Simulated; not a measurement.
System: Rb2GeBrCl5 (vacancy-ordered double perovskite-derived) (I4mm).

The structure is tetragonal, space group I4mm (No. 107). The conventional cell has a = 7.336 Å, b = 7.336 Å, c = 10.311 Å, α = 90.00°, β = 90.00°, γ = 90.00°. Rb has 10 Cl at 3.66 to 3.68 Å and 2 Br at 3.67 Å nearest. Nearest to Ge lie 5 Cl at 2.33 to 2.34 Å and 1 Br at 2.51 Å. Nearest to Cl lie 1 Ge at 2.34 Å and 4 Rb at 3.66 to 3.67 Å. Nearest to Cl lie 1 Ge at 2.33 Å and 4 Rb at 3.68 Å. Br has 1 Ge at 2.51 Å and 4 Rb at 3.67 Å nearest. It derives from Rb2GeCl6. Farther neighbours and most contacts between anions are not listed.

```xyz
9
Lattice="-3.6679 3.6679 5.1556 3.6679 -3.6679 5.1556 3.6679 3.6679 -5.1556" Properties=species:S:1:pos:R:3 pbc="T T T"
Rb    0.0000    3.6679    2.5881
Rb    3.6679    0.0000    2.5881
Ge    0.0000    0.0000    0.0280
Cl    2.0130    2.0130    5.1757
Cl   -2.0130    2.0130    5.1757
Cl    2.0130   -2.0130    5.1757
Cl    1.6549    1.6549    0.0201
Cl    0.0000    0.0000    2.3568
Br    0.0000    0.0000    7.8253
```

The structure was relaxed with PBE. The runs that relaxed it are not among those shown.

Gaps computed with an electronic-structure code without a self-energy: PBE 1.66 eV, PBE+SOC 1.57 eV and HSE06 2.85 eV.

Q: What gap should G0W0 on PBE give (4×4×4 mesh, 1396 empty bands, screening to 170 eV, PAW set soft_1 files)?

About 4.04 eV: on its mesh the run moves the gap from 1.66 eV by +2.38 eV. Among the scalar-relativistic levels given, HSE06 is nearest (−1.19 eV). Spin-orbit coupling is not in that value; its −0.09 eV at the PBE level would bring it to about 3.95 eV. Bands and cutoff are finite, so the gap is not at the basis limit. The miss can reach some tenths of an eV and take either sign; the mesh is an error of its own. The many-body steps are scalar-relativistic: spin-orbit coupling is not in them.

Measured cost of this study's runs, whether or not they are used above (Rb2GeBrCl5, 9 atoms, k-mesh 4×4×4, cutoff 420 eV), all on 1 × NVIDIA H100 80GB HBM3 (shared by up to 6 runs) with 2 threads of AMD EPYC 7R13 (Zen 3), shared host:

| run | level | empty bands | screening cutoff | frequencies | wall time |
| --- | --- | --- | --- | --- | --- |
| SCF and bands | PBE | – | – | – | 10 s |
| G0W0 | PBE | 1396 | 170 eV | contour deformation | 4.2 min |
| SCF and bands | HSE06 | – | – | – | 65 s |
| SCF and bands | PBE, spin-orbit | – | – | – | 7.9 s |

[Paths, hosts, dates, memory and timing lines, banners, echoed tables and standing remarks are left out of the program output.]

[Logs are printed without paths, hosts, clocks, repeated set-up lines and the standing remarks that a program may print on its own settings, such as how far it seeks lower states.]

[Runs of the session that timed out or met a known fault of the program may be left out.]

[Cells called generated may have been cut or substituted from an entry of the Crystallography Open Database or the Materials Project.]

[Hosts, paths, dates, database ids (printed as entryN), source tags and the programs' standing remarks are cut or masked in the printed files.]
